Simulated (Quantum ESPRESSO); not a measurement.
## Quadrupole interaction in KRb2InCl6

```
InKRb2Cl6
1.0
    0.00000     5.53118     5.53118
    5.53118     0.00000     5.53118
    5.53118     5.53118     0.00000
K Rb In Cl
1 2 1 6
Direct
  0.50000   0.50000   0.50000
  0.75000   0.75000   0.75000
  0.25000   0.25000   0.25000
  0.00000   0.00000   0.00000
  0.77020   0.22980   0.22980
  0.22980   0.77020   0.77020
  0.22980   0.77020   0.22980
  0.77020   0.22980   0.77020
  0.22980   0.22980   0.77020
  0.77020   0.77020   0.22980
```
The cell comes from the Materials Project (a computed structure). It is KRb2InCl6 in Fm-3m; whether this form has been observed was not checked. Stability against distortions was not tested.

Computed: field gradients by the PAW reconstruction of the field gradient on a scalar-relativistic PBE ground state (a modified build of Quantum ESPRESSO, JTH datasets), 25 Ha, k-mesh 4×4×4 through Γ.

| site | site symmetry | Vzz (a.u.) | η_Q | ∣C_Q∣ (MHz) |
|---|---|---|---|---|
| K (atom 1) | m-3m | 0 | – | 0 (³⁹K) |
| Rb (atoms 2, 3) | -43m | 0 | – | 0 (⁸⁵Rb) |
| In (atom 4) | m-3m | 0 | – | 0 (¹¹⁵In) |
| Cl (atoms 5, 6, 7, 8, 9, 10) | 4mm | 1.155 | 0.00 | 22.2 (³⁵Cl) |

Quadrupole moments taken as inputs (sizes, barn, from the tables of PySCF and pymatgen): ³⁹K 0.0585, ⁸⁵Rb 0.276, ¹¹⁵In 0.77, ³⁵Cl 0.0817.

Convention: |Vzz| is the largest principal value, η_Q = (Vxx − Vyy)/Vzz, |C_Q| = |eQVzz/h|. Cores are frozen. Against all-electron runs on small test molecules, this scheme's |Vzz| missed by −3 to −9 % on Cl. Static lattice: thermal averaging is not included.
